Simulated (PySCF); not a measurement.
Gas-phase reaction: trisilylamine + 2 NH3 ⇌ 3 H3SiNH2

Energies from PySCF, thermal terms from the rigid-rotor harmonic-oscillator model, ideal gas at 1 bar. † marks an energy on the PBE0/def2-TZVP geometry and frequencies; other levels use their own. MP2 and CCSD(T) freeze the core. 6-31G* has spherical d functions here. All species are closed-shell singlets. B3LYP is the form with VWN-RPA correlation. H3SiNH2: computed as isolated molecules; such fragments, hydroxides, amides, oligomers or adducts are transient or little studied in the gas. MP2 isn't extrapolated to the basis-set limit. CCSD(T) isn't extrapolated to the basis-set limit.

```
level               ΔH°(298 K), kJ
------------------  --------------
B3LYP/def2-TZVP†                 7
CCSD(T)/def2-SVP†                …
HF/6-31G*                       11
HF/def2-TZVP†                    …
M06-2X/def2-TZVP†               23
MP2/def2-TZVPP†                  …
PBE/def2-SVP                     …
r2SCAN/def2-TZVP†               20
ωB97M-V/def2-TZVP†              22
```

### Question
Some entries are withheld; supply them.

### Answer

- CCSD(T)/def2-SVP†, ΔH°(298 K), kJ: 30
- HF/def2-TZVP†, ΔH°(298 K), kJ: 8
- MP2/def2-TZVPP†, ΔH°(298 K), kJ: 30
- PBE/def2-SVP, ΔH°(298 K), kJ: 5
